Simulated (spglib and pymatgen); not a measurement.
## Li₃VH₁₂O₁₀: one structure

This cell was written in a non-standard basis with a shifted origin.

```
Li3VH12O10
1.0
   -5.22551    -6.19905     0.11228
    6.83571    -8.02876     4.89203
   -6.30590     0.02418     0.63902
H Li O V
12 3 10 1
Cartesian
 -3.53221  -9.76079   4.41246
 -5.87101  -5.57362   0.42916
 -2.57121  -7.50218   1.85475
 -4.84407  -8.18398   1.56126
 -5.87406  -3.38546   1.39290
 -1.35517 -10.47927   3.23452
 -0.53848  -7.19611   4.33029
 -1.00271  -4.76646   3.28100
 -1.08063  -6.98339   2.01130
 -2.35153 -11.94427   5.10650
 -4.01320  -8.30412   3.97542
 -3.54289  -4.61160   0.86197
 -1.82317  -3.04595   1.65328
 -8.25661  -6.22842   0.47393
  0.44014  -9.42918   4.61658
  5.65096  -7.84306   4.47054
 -8.95063  -4.39911   1.06778
 -4.06355  -7.29799   2.68288
 -6.40006  -2.52989   1.39573
 -4.99139  -4.84701   1.59129
 -6.75282 -10.11940   3.59000
 -7.99015  -7.47975   2.02262
 -2.82873 -11.12099   3.72241
 -0.13917  -6.13755   3.03622
  2.36794  -8.93862   4.14365
  1.46554  -5.80195   2.42578
```

Q: Find the space group, the conventional cell and the occupied Wyckoff positions.

A: Trigonal, point group 3, Pearson symbol hR26; the primitive cell holds 26 atoms. Sites, in one of the equivalent choices of origin:

Space group R3, hexagonal axes (No. 146); a = b = 9.7441 Å, c = 8.7590 Å, α = β = 90.00°, γ = 120.00°

| atom | site | symmetry | x | y | z |
|---|---|---|---|---|---|
| Li | 9b | 1 | 0.4425 | 0.2935 | 0.1081 |
| V | 3a | 3. | 0.0000 | 0.0000 | 0.3399 |
| H | 9b | 1 | 0.1945 | 0.0360 | 0.5952 |
| H | 9b | 1 | 0.4198 | 0.0148 | 0.0614 |
| H | 9b | 1 | 0.1513 | 0.1541 | 0.0518 |
| H | 9b | 1 | 0.2212 | 0.3400 | 0.0311 |
| O | 9b | 1 | 0.1836 | 0.0369 | 0.4097 |
| O | 3a | 3. | 0.0000 | 0.0000 | 0.1407 |
| O | 9b | 1 | 0.4996 | 0.1295 | 0.0439 |
| O | 9b | 1 | 0.4167 | 0.3224 | 0.3324 |

Structure: Materials Project mp-1193122, relaxed with DFT. By spglib and pymatgen, symprec 0.01 Å.
